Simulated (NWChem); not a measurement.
Isomers of C₂H₄BFO₂, each optimised at PBE0/def2-SVP with NWChem, gas phase unless a solvent is named. Flexible species stand in one conformer each, which need not be the lowest.  Relative energies count from the lowest isomer at each level and are electronic, without zero-point energy, on those geometries.

A: O=CB(O)CF
B: C=C(F)B(O)O
C: O=CCB(O)F

| quantity | A | B | C |
|---|---|---|---|
| relative energy, PBE/def2-TZVP (kcal/mol) | … | 13.3 | 0.0 |
| relative energy, PW6B95/def2-TZVP (kcal/mol) | … | 12.9 | 0.0 |
| highest harmonic frequency (cm⁻¹), PBE0/def2-SVP | … | 3902 | 3886 |

Question: Complete the blanks.

Answer: 
- relative energy, PBE/def2-TZVP (kcal/mol), A: 55.5
- relative energy, PW6B95/def2-TZVP (kcal/mol), A: 56.8
- highest harmonic frequency (cm⁻¹), PBE0/def2-SVP, A: 3795
